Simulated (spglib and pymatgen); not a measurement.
Ba₂PrRuO₆ structure problem

Ba2PrRuO6: monoclinic, a = 6.0734 Å, b = 6.0704 Å, c = 10.5744 Å, α = 90.00°, β = 124.98°, γ = 90.00°.

### Question
Give the spacings of the planes (3 -1 2) and (3 -2 3) and the angle between them.

### Answer
d(3 -1 2) = 1.287 Å, d(3 -2 3) = 1.097 Å, angle between normals 10.2°; both lie in the zone [1 -3 -3].

### Question
Give the spacings of the planes (-1 1 3) and (120) and the angle between them.

### Answer
d(-1 1 3) = 3.048 Å, d(120) = 2.591 Å, angle between normals 64.9°; both lie in the zone [-2 1 -1].

### Question
Compute d for (2 2 -1) and (-1 2 0) and their interplanar angle.

### Answer
d(2 2 -1) = 2.084 Å, d(-1 2 0) = 2.591 Å, angle between normals 77.2°; both lie in the zone [216].

Coordinates from mp-984806 of the Materials Project (computed, not measured). By spglib and pymatgen, symprec 0.01 Å.
